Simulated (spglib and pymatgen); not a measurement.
**SmSnPt: one structure**

Space group Pnma (No. 62); a = 7.359 Å, b = 4.600 Å, c = 8.025 Å, α = β = γ = 90.00°

```json
[
 {"atom": "Sm", "site": "4c", "symmetry": ".m.", "x": "0.4884", "y": "0.2500", "z": "0.3037"},
 {"atom": "Sn", "site": "4c", "symmetry": ".m.", "x": "0.1778", "y": "0.7500", "z": "0.4162"},
 {"atom": "Pt", "site": "4c", "symmetry": ".m.", "x": "0.2126", "y": "0.2500", "z": "0.5903"}
]
```

Question: Compute the powder pattern for Co Kα radiation (λ = 1.79026 Å).

Answer: Simulated powder pattern, Co Kα, λ = 1.79026 Å (kinematic, ideal powder, no thermal factors, no anomalous dispersion; the 30 strongest lines at most, above 1 %, up to 2θ = 90°):

```json
[
 {"2θ (°)": "28.16", "d (Å)": "3.679", "I/Imax (%)": "7.6", "hkl": "(200)"},
 {"2θ (°)": "29.44", "d (Å)": "3.523", "I/Imax (%)": "6.9", "hkl": "(102)"},
 {"2θ (°)": "29.56", "d (Å)": "3.508", "I/Imax (%)": "13", "hkl": "(111)"},
 {"2θ (°)": "37.33", "d (Å)": "2.797", "I/Imax (%)": "49", "hkl": "(112)"},
 {"2θ (°)": "38.55", "d (Å)": "2.712", "I/Imax (%)": "35", "hkl": "(202)"},
 {"2θ (°)": "38.65", "d (Å)": "2.705", "I/Imax (%)": "100", "hkl": "(211)"},
 {"2θ (°)": "41.72", "d (Å)": "2.514", "I/Imax (%)": "8.1", "hkl": "(103)"},
 {"2θ (°)": "44.86", "d (Å)": "2.346", "I/Imax (%)": "30", "hkl": "(301)"},
 {"2θ (°)": "45.55", "d (Å)": "2.312", "I/Imax (%)": "67", "hkl": "(013)"},
 {"2θ (°)": "45.81", "d (Å)": "2.300", "I/Imax (%)": "46", "hkl": "(020)"},
 {"2θ (°)": "50.64", "d (Å)": "2.093", "I/Imax (%)": "5.8", "hkl": "(302)"},
 {"2θ (°)": "50.72", "d (Å)": "2.090", "I/Imax (%)": "5.7", "hkl": "(311)"},
 {"2θ (°)": "54.41", "d (Å)": "1.958", "I/Imax (%)": "15", "hkl": "(213)"},
 {"2θ (°)": "56.05", "d (Å)": "1.905", "I/Imax (%)": "7.5", "hkl": "(312)"},
 {"2θ (°)": "58.23", "d (Å)": "1.840", "I/Imax (%)": "5.7", "hkl": "(400)"},
 {"2θ (°)": "61.09", "d (Å)": "1.761", "I/Imax (%)": "6.2", "hkl": "(204)"},
 {"2θ (°)": "61.37", "d (Å)": "1.754", "I/Imax (%)": "19", "hkl": "(222)"},
 {"2θ (°)": "63.67", "d (Å)": "1.697", "I/Imax (%)": "4.7", "hkl": "(123)"},
 {"2θ (°)": "66.05", "d (Å)": "1.642", "I/Imax (%)": "19", "hkl": "(321)"},
 {"2θ (°)": "69.62", "d (Å)": "1.568", "I/Imax (%)": "7.2", "hkl": "(105)"},
 {"2θ (°)": "70.66", "d (Å)": "1.548", "I/Imax (%)": "4.5", "hkl": "(322)"},
 {"2θ (°)": "74.94", "d (Å)": "1.471", "I/Imax (%)": "24", "hkl": "(314)"},
 {"2θ (°)": "76.89", "d (Å)": "1.440", "I/Imax (%)": "5.3", "hkl": "(413)"},
 {"2θ (°)": "77.08", "d (Å)": "1.437", "I/Imax (%)": "5.3", "hkl": "(420)"},
 {"2θ (°)": "79.09", "d (Å)": "1.406", "I/Imax (%)": "5.9", "hkl": "(132)"},
 {"2θ (°)": "79.60", "d (Å)": "1.398", "I/Imax (%)": "6.1", "hkl": "(224)"},
 {"2θ (°)": "79.91", "d (Å)": "1.394", "I/Imax (%)": "13", "hkl": "(231)"},
 {"2θ (°)": "84.58", "d (Å)": "1.330", "I/Imax (%)": "12", "hkl": "(033)"},
 {"2θ (°)": "85.13", "d (Å)": "1.323", "I/Imax (%)": "17", "hkl": "(512)"},
 {"2θ (°)": "87.40", "d (Å)": "1.296", "I/Imax (%)": "8.3", "hkl": "(125)"}
]
```

Coordinates from mp-21161 of the Materials Project (computed, not measured). Worked out with spglib and pymatgen to 0.01 Å.
